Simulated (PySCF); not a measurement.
Gas-phase reaction: 2 (CH3)3Si + 2 Si2H6 → 3 (CH3)2Si + 3 SiH4

Computed with PySCF and rigid-rotor harmonic-oscillator thermochemistry at 1 bar. † marks an energy on the PBE0/def2-TZVP geometry and frequencies; other levels use their own. MP2 freezes the core. 6-31G* has spherical d functions here. Open shells (unrestricted): (CH3)3Si (multiplicity 2); the rest are closed-shell singlets. No R ln 2 is added for the mirror-image form of (CH3)2Si. (CH3)3Si, (CH3)2Si: computed as isolated molecules; such fragments, hydroxides, amides, oligomers or adducts are transient or little studied in the gas. MP2 isn't extrapolated to the basis-set limit; its ΔH°(298 K) is 344.9 kJ in def2-SVP and 352.9 kJ in def2-TZVPP. The harmonic model lacks anharmonicity and excited electronic states, which grow with temperature; levels with a mode under 35 cm⁻¹ are left out. Internal rotation in (CH3)3Si, Si2H6, (CH3)2Si is treated as a harmonic vibration of one conformer, which makes the entropy rough.

```tsv
level	ΔE electronic, kJ	ΔH°(298 K), kJ	ΔS°(298 K), J/K	ΔG°(1800 K), kJ
HF/6-31G*	368	348	309	-168
M06-2X/def2-TZVP†	342	322	282	-146
MP2/def2-SVP†	365	345	282	-123
MP2/def2-TZVPP†	373	353	282	-115
PBE0/def2-QZVP†	399	379	282	-89
LDA/def2-TZVP†	416	396	282	-71
```
ΔH° is lowest at M06-2X/def2-TZVP† and highest at LDA/def2-TZVP†. No reference value is set beside these.
